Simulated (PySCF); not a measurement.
Gas-phase reaction: 2 SbH₃ + 6 N → 2 Sb + 3 N₂H₂

Method: PySCF energies (xtb for GFN2) plus ideal-gas RRHO corrections (1 bar). † marks an energy on the PBE0/def2-TZVP geometry and frequencies; other levels use their own. MP2 and CCSD(T) freeze the core. Open shells (unrestricted): N (multiplicity 4), Sb (multiplicity 4); the rest are closed-shell singlets. GFN2 has no spin-polarisation term. Sb: scalar-relativistic def2 core potential, no spin-orbit coupling. MP2 isn't extrapolated to the basis-set limit. CCSD(T) isn't extrapolated to the basis-set limit.

GFN2-xTB gives ΔH°(298 K) = -3948 kJ.

Problem. What do ωB97M-V/def2-TZVP†, CCSD(T)/def2-SVP†, MP2/def2-SVP† give?

Solution. ωB97M-V/def2-TZVP†: -1996 kJ; CCSD(T)/def2-SVP†: -1767 kJ; MP2/def2-SVP†: -1866 kJ. For scale, ΔH°(298 K) is -3948 kJ at this level, -1996 kJ at ωB97M-V/def2-TZVP†, and runs from -3948 to -701 kJ over the 18 levels computed († marks an energy on the PBE0/def2-TZVP geometry).
